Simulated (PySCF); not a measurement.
B3LYP has the VWN-RPA correlation part, as in Gaussian. 

Cartesian coordinates (Å):
```xyz
4

Br     2.0765    -0.3907    -0.1804
Si    -0.0007    -0.0011     0.5471
Br    -0.6992     1.9940    -0.1793
Br    -1.3766    -1.6022    -0.1873
```
Charge 0, spin multiplicity 2.

Question: Give the total energy, highest occupied spin orbital and dipole moment at the level B3LYP-D3(BJ)/def2-TZVP (PySCF).

Answer: 
```yaml
total_energy: -218022.67 eV
highest_occupied_spin_orbital: -6.70 eV
dipole_moment: 0.105 e·Å
```
